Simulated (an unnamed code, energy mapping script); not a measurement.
# MnCuSe2: energy mapping under PBE+U (6/4 eV), part 3 of 3

How strongly do the moments of MnCuSe2 couple under PBE+U (6/4 eV)? The plan is to run several orders and fit a Heisenberg model.

PBE with U = 6 eV on Cu d and U = 4 eV on Mn d, ortho-atomic projectors; plane waves, U on orthogonalised atomic orbitals unless named otherwise, collinear spin, no spin–orbit coupling.

So far. Step 6 (Order 3: parallel, cell B of 12 atoms): The run ends ferromagnetic. For each magnetic atom its energy differs from the parallel run of the first cell by 1.69 meV, an error that one common reference would have brought in. Step 7 (Uncompensated ++− start in cell B (12 atoms)): The run ends ferrimagnetic, 148.57 meV a magnetic atom above the parallel order of its cell (energies taken at zero occupation width, not the printed F).

**9. Order 6: parallel, cell D of 16 atoms**

A new cell needs its own zero of energy.

Input file input.yaml:

```yaml
crystal:
  lattice:
    - [-5.839531794, -3.371455253, -8.3e-08]
    - [1.946510598, 1.123818233, 7.423184115]
    - [-3.893021196, 6.742910506, 1.66e-07]
  atoms:
    - { symbol: Mn, position: [0.0, 0.5, 0.25], spin: 4.5 }
    - { symbol: Mn, position: [0.0, 0.5, 0.75], spin: 4.5 }
    - { symbol: Mn, position: [0.5, 0.5, 0.0], spin: 4.5 }
    - { symbol: Mn, position: [0.5, 0.5, 0.5], spin: 4.5 }
    - { symbol: Cu, position: [0.5, 0.0, 0.25] }
    - { symbol: Cu, position: [0.5, 0.0, 0.75] }
    - { symbol: Cu, position: [0.0, 0.0, 0.0] }
    - { symbol: Cu, position: [0.0, 0.0, 0.5] }
    - { symbol: Se, position: [0.60288997, 0.30866991, 0.25] }
    - { symbol: Se, position: [0.60288997, 0.30866991, 0.75] }
    - { symbol: Se, position: [0.10288997, 0.30866991, 0.0] }
    - { symbol: Se, position: [0.10288997, 0.30866991, 0.5] }
    - { symbol: Se, position: [0.39711003, 0.69133009, 0.25] }
    - { symbol: Se, position: [0.39711003, 0.69133009, 0.75] }
    - { symbol: Se, position: [0.89711003, 0.69133009, 0.0] }
    - { symbol: Se, position: [0.89711003, 0.69133009, 0.5] }
magnetization:
  spin_polarized: true
kpoints:
  mp_grid: { grid: [6, 5, 5] }
hamiltonian:
  xc: pbe
  hubbard:
    sites:
      - { species: Cu, l: d, u_eff: 6.0 }
      - { species: Mn, l: d, u_eff: 4.0 }
      - { site: 0, l: d, u_eff: 4.0, starting_ns: [{ spin: up, occupation_matrix: mn1_major }, { spin: down, occupation_matrix: mn1_minor }] }
      - { site: 1, l: d, u_eff: 4.0, starting_ns: [{ spin: up, occupation_matrix: mn1_major }, { spin: down, occupation_matrix: mn1_minor }] }
      - { site: 2, l: d, u_eff: 4.0, starting_ns: [{ spin: up, occupation_matrix: mn1_major }, { spin: down, occupation_matrix: mn1_minor }] }
      - { site: 3, l: d, u_eff: 4.0, starting_ns: [{ spin: up, occupation_matrix: mn1_major }, { spin: down, occupation_matrix: mn1_minor }] }
      - { site: 4, l: d, u_eff: 6.0, starting_ns: [{ spin: up, occupation_matrix: cu2_major }, { spin: down, occupation_matrix: cu2_minor }] }
      - { site: 5, l: d, u_eff: 6.0, starting_ns: [{ spin: up, occupation_matrix: cu2_major }, { spin: down, occupation_matrix: cu2_minor }] }
      - { site: 6, l: d, u_eff: 6.0, starting_ns: [{ spin: up, occupation_matrix: cu2_major }, { spin: down, occupation_matrix: cu2_minor }] }
      - { site: 7, l: d, u_eff: 6.0, starting_ns: [{ spin: up, occupation_matrix: cu2_major }, { spin: down, occupation_matrix: cu2_minor }] }
    projectors: ortho-atomic
    occupation_matrices:
      mn1_major:
        matrix:
          - [0.997, 0.0, 0.0, 0.0, 0.0]
          - [0.0, 0.965, 0.0, 0.0, -0.021]
          - [0.0, 0.0, 0.965, -0.021, 0.0]
          - [0.0, 0.0, -0.021, 0.982, 0.0]
          - [0.0, -0.021, 0.0, 0.0, 0.982]
      mn1_minor:
        matrix:
          - [0.02, 0.0, 0.0, 0.0, 0.0]
          - [0.0, 0.122, 0.0, 0.0, 0.065]
          - [0.0, 0.0, 0.122, 0.065, 0.0]
          - [0.0, 0.0, 0.065, 0.074, 0.0]
          - [0.0, 0.065, 0.0, 0.0, 0.074]
      cu2_major:
        matrix:
          - [0.967, 0.0, 0.0, 0.0, 0.0]
          - [0.0, 0.994, 0.0, 0.0, 0.0]
          - [0.0, 0.0, 0.994, 0.0, 0.0]
          - [0.0, 0.0, 0.0, 0.999, 0.0]
          - [0.0, 0.0, 0.0, 0.0, 0.999]
      cu2_minor:
        matrix:
          - [0.966, 0.0, 0.0, 0.0, 0.0]
          - [0.0, 0.983, 0.0, 0.0, 0.0]
          - [0.0, 0.0, 0.983, 0.0, 0.0]
          - [0.0, 0.0, 0.0, 0.999, 0.0]
          - [0.0, 0.0, 0.0, 0.0, 0.999]
scf:
  occupations: { method: fermi_dirac, width: 0.05 }
output:
  eigenvalues: true
```

Started as:

```console
$ dft run input.yaml --threads 4 --pin off --max-ram 8192MiB --backend cpu --events-out ev --progress --plain --runs-dir out
```

Numbers of over 12 decimals in the logs are rounded to 6 here.

Output:

```text
[...]
Crystal: 16 atoms, lattice volume = 389.722 Å³
Basis set: ecut = 420 eV, 7601 PW (Γ)
Bands: 170, of which v1, the nominal top of the filled ones, is band 132 counted from 1 (131 counted from 0)
Symmetry: 16 space group operations
[...]
k-points: 48 of 150
[...]
Starting moments: Σ|m| = 18 μB on 4 of 16 sites
[...]
k-point 0 ↑: bands = [... 128 lower, 4.8531, 4.8531, 5.2905, 5.3904, 5.3904, 5.6411, 6.1652, 6.2742, ... 34 higher]
  k-point 1 ↑: bands = [... 128 lower, 4.8835, 4.9963, 5.0629, 5.0653, 5.6984, 5.7498, 6.3023, 6.3053, ... 34 higher]
  k-point 2 ↑: bands = [... 128 lower, 4.8423, 4.9597, 4.9821, 5.5206, 5.5216, 5.8068, 5.9486, 6.2679, ... 34 higher]
  k-point 47 ↓: bands = [... 128 lower, 9.8476, 9.8964, 10.0019, 10.0122, 10.1021, 10.1393, 10.1526, 10.2342, ... 34 higher]
Occupation matrices written to <dir>
[key lines of the parts left out:]
SCF converged after 16 iterations
Magnetization: 16.0299 μB (140.0150 up, 123.9850 down)
Free energy (F): -85845.261443 eV
Fermi energy:    6.866278 eV
```

Wall time 4.2 min (4 threads of Arm Neoverse V1, shared host); peak memory 5.2 GiB; 16 min of CPU time.

The run ends ferromagnetic. For each magnetic atom its energy differs from the parallel run of the first cell by -0.06 meV, an error that one common reference would have brought in.

**10. Run 7 (compensated +−+−; cell D, 16 atoms)**

This order reverses 4 of the 6 neighbours at 3.89 Å and 2 of the 6 neighbours at 6.74 Å, counted for an average magnetic atom.

input.yaml, as its differences from that of step 9:

```diff
@@ -7,5 +7,5 @@
     - { symbol: Mn, position: [0.0, 0.5, 0.25], spin: 4.5 }
-    - { symbol: Mn, position: [0.0, 0.5, 0.75], spin: 4.5 }
+    - { symbol: Mn, position: [0.0, 0.5, 0.75], spin: -4.5 }
     - { symbol: Mn, position: [0.5, 0.5, 0.0], spin: 4.5 }
-    - { symbol: Mn, position: [0.5, 0.5, 0.5], spin: 4.5 }
+    - { symbol: Mn, position: [0.5, 0.5, 0.5], spin: -4.5 }
     - { symbol: Cu, position: [0.5, 0.0, 0.25] }
@@ -33,5 +33,5 @@
       - { site: 0, l: d, u_eff: 4.0, starting_ns: [{ spin: up, occupation_matrix: mn1_major }, { spin: down, occupation_matrix: mn1_minor }] }
-      - { site: 1, l: d, u_eff: 4.0, starting_ns: [{ spin: up, occupation_matrix: mn1_major }, { spin: down, occupation_matrix: mn1_minor }] }
+      - { site: 1, l: d, u_eff: 4.0, starting_ns: [{ spin: up, occupation_matrix: mn1_minor }, { spin: down, occupation_matrix: mn1_major }] }
       - { site: 2, l: d, u_eff: 4.0, starting_ns: [{ spin: up, occupation_matrix: mn1_major }, { spin: down, occupation_matrix: mn1_minor }] }
-      - { site: 3, l: d, u_eff: 4.0, starting_ns: [{ spin: up, occupation_matrix: mn1_major }, { spin: down, occupation_matrix: mn1_minor }] }
+      - { site: 3, l: d, u_eff: 4.0, starting_ns: [{ spin: up, occupation_matrix: mn1_minor }, { spin: down, occupation_matrix: mn1_major }] }
       - { site: 4, l: d, u_eff: 6.0, starting_ns: [{ spin: up, occupation_matrix: cu2_major }, { spin: down, occupation_matrix: cu2_minor }] }
```

Output:

```text
[...]
Crystal: 16 atoms, lattice volume = 389.722 Å³
Basis set: ecut = 420 eV, 7601 PW (Γ)
Bands: 170, of which v1, the nominal top of the filled ones, is band 132 counted from 1 (131 counted from 0)
Symmetry: 4 space group operations
[...]
k-points: 48 of 150
[...]
Starting moments: Σ|m| = 18 μB on 4 of 16 sites
[...]
k-point 0 ↑: bands = [... 128 lower, 6.1112, 6.6587, 6.6727, 7.0066, 7.2514, 7.2891, 8.8869, 9.7383, ... 34 higher]
  k-point 1 ↑: bands = [... 128 lower, 6.2264, 6.2939, 6.5236, 7.0778, 7.0879, 7.1332, 9.0749, 9.8062, ... 34 higher]
  k-point 2 ↑: bands = [... 128 lower, 5.9534, 6.1489, 6.5011, 6.8375, 6.9143, 7.1375, 9.3043, 9.7975, ... 34 higher]
  k-point 47 ↓: bands = [... 128 lower, 5.8443, 5.9568, 6.2913, 6.3894, 7.2138, 7.2720, 9.4260, 9.4933, ... 34 higher]
Occupation matrices written to <dir>
[key lines of the parts left out:]
SCF converged after 17 iterations
Magnetization: 0.0001 μB (132.0000 up, 132.0000 down)
Free energy (F): -85844.746997 eV
Fermi energy:    6.911787 eV
```

The job ended after 4.3 min (4 threads; peak memory 5.1 GiB; 17 min of CPU time).

The run ends antiferromagnetic, 130.89 meV a magnetic atom above the parallel order of its cell (energies taken at zero occupation width, not the printed F).

**11. The fit**

Each energy difference is a sum of couplings weighted by the pairs that the order reverses. A few near shells are fitted to the differences by least squares. Energies are those extrapolated to zero occupation width, not the free energies F.

Energies from the parallel order of the same cell:

```tsv
order	atoms	energy (meV a magnetic atom)	moments (μB)	moments kept as typed	opposed neighbours at 3.89, 6.74 Å
parallel in cell A	8	0.00	4.30	yes	0, 0
compensated +− in cell A	8	98.92	4.29	yes	4, 4
parallel in cell B	12	0.00	4.30	yes	0, 0
uncompensated ++− in cell B	12	148.57	4.29 to 4.31	yes	4, 0
parallel in cell D	16	0.00	4.30	yes	0, 0
compensated +−+− in cell D	16	130.89	4.29	yes	4, 2
```

Couplings from the energies, with E = −Σ J e·e over ordered pairs:

```tsv
pair	distance (Å)	neighbours	J (meV)
Mn–Mn	3.89	6	18.9
Mn–Mn	6.74	6	-6.21
```

Limits of this fit: couplings between layers, chains or clusters are absent from the fit or under 2 % of the largest, so temperatures below mark short-range order; 1 of the orders did not finish or lost their signs.

In mean field these couplings order at 588 K.

**12. Finite temperature**

Mean field ignores fluctuations and overstates the ordering temperature, so the model is also sampled. The heat capacity peaks where order sets in.

Classical unit spins with these couplings on 10×10×10 copies of a cell that holds the lowest order (1000 spins), heat-bath sweeps, cooled from random directions, 1112 sweeps to settle and 3338 measured at each temperature, averaged over 4 runs.

```tsv
T (K)	heat capacity (k_B a spin)
70.5	1.02
121	1.07
196	1.23
246	1.20
296	1.04
371	0.88
421	0.78
471	0.67
521	0.59
596	0.47
647	0.43
```

The smoothed heat capacity has a broad peak at 200 K. Uncoupled layers or chains point independently, so no order parameter of the whole is shown.

**13. Results**

| Item | Value |
| --- | --- |
| lowest order tried | parallel |
| largest fitted value, Mn–Mn at 3.89 Å | 18.9 meV |
| ordering temperature, mean field | 588 K |
| heat-capacity peak, Monte Carlo | 200 K |

Of the orders tried, MnCuSe2 prefers parallel moments under PBE+U (6/4 eV). How the layers stack magnetically is not fixed by these couplings. The largest fitted coupling is the Mn–Mn pair at 3.89 Å, ferromagnetic at 19 meV, across a ligand at about 94°. The orders also reverse pairs at 7.76 Å, which are not fitted, so the fitted values hold their part too. With 3 differences for 2 couplings the fit misses by 4.8 meV at most, a small part of the spread. In the fitted orders moments change by up to 0.41 % against the parallel run of the same cell, so their size stays put. Every order is gapless on its mesh at this level. In a metal exchange reaches farther, and a short model of fixed moments is less apt; where the compound is in fact an insulator, these couplings come from a wrongly metallic state. The fitted couplings above 2 % of the largest link the moments within layers only, where isotropic couplings give no order above 0 K. The peak at 200 K marks where short-range order sets in on this finite lattice; real ordering needs anisotropy or weaker couplings in the other directions.

[Logs and program files are shortened in this print: banners, set-up blocks, solver, clock and traceback lines can be left out without a mark of their own.]

[Logs are printed without paths, hosts, clocks, repeated set-up lines and the standing remarks that a program may print on its own settings, such as how far it seeks lower states.]

[Hosts, paths, dates, database ids (printed as entryN), source tags and the programs' standing remarks are cut or masked in the printed files.]

[Where a cell is said to come from a database of computed structures, the database is the Materials Project.]
